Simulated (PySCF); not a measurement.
C4H9FO, SMILES CC[C@@H](F)CO. Coordinates come from a PBE-D3(BJ)/def2-SVP optimisation. One conformer was computed; it need not be the lowest.

Q: Give the equilibrium geometry at PBE-D3(BJ)/def2-SVP (PySCF confirms it by a frequency run) as bond lengths and angles. (The exact figures need the calculation; the answer reports its results.)

A: Several could match; the one computed here: 
Atoms: C1 C2 C3 F4 C5 O6 H7 H8 H9 H10 H11 H12 H13 H14 H15. Bond lengths (Å): C1–C2 1.527, C1–H7 1.108, C1–H8 1.108, C1–H9 1.110, C2–C3 1.520, C2–H10 1.112, C2–H11 1.111, C3–F4 1.400, C3–C5 1.533, C3–H12 1.119, C5–O6 1.415, C5–H13 1.117, C5–H14 1.110, O6–H15 0.975. Angles (°): C2–C1–H7 110.5, C2–C1–H8 111.5, C2–C1–H9 111.4, H7–C1–H8 108.0, H7–C1–H9 107.5, H8–C1–H9 107.7, C1–C2–C3 113.6, C1–C2–H10 110.5, C1–C2–H11 111.7, C3–C2–H10 107.7, C3–C2–H11 106.8, H10–C2–H11 106.2, C2–C3–F4 109.9, C2–C3–C5 113.6, C2–C3–H12 109.6, F4–C3–C5 107.6, F4–C3–H12 106.9, C5–C3–H12 108.9, C3–C5–O6 112.6, C3–C5–H13 108.4, C3–C5–H14 108.7, O6–C5–H13 113.1, O6–C5–H14 106.8, H13–C5–H14 107.0, C5–O6–H15 107.4.
